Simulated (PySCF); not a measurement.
Gas-phase reaction: 3 In(CH3)2NH2 + 2 C4H10 (n-butane) → 3 In(CH3)3.NH3 + C5H8 (cyclic)

Energies from PySCF, thermal terms from the rigid-rotor harmonic-oscillator model, ideal gas at 1 bar. † marks an energy on the PBE0/def2-TZVP geometry and frequencies. MP2 freezes the core. All species are closed-shell singlets. B3LYP is the form with VWN-RPA correlation. In: scalar-relativistic def2 core potential, no spin-orbit coupling. Adducts (In(CH3)3.NH3) have no counterpoise correction, and HF, PBE, BLYP, B3LYP and PBE0 lack dispersion. In(CH3)2NH2, In(CH3)3.NH3: computed as isolated molecules; such fragments, hydroxides, amides, oligomers or adducts are transient or little studied in the gas. MP2 isn't extrapolated to the basis-set limit.

```
level               ΔH°(298 K), kJ
------------------  --------------
B3LYP/def2-TZVP†                72
BLYP/def2-TZVP†                  …
M06-2X/def2-TZVP†               39
MP2/def2-SVP†                   10
PBE0/def2-SVP†                   …
r2SCAN/def2-TZVP†               43
ωB97M-V/def2-TZVP†               …
```

Q: What belongs in the gaps?

A: 
- BLYP/def2-TZVP†, ΔH°(298 K), kJ: 80
- PBE0/def2-SVP†, ΔH°(298 K), kJ: 29
- ωB97M-V/def2-TZVP†, ΔH°(298 K), kJ: 27
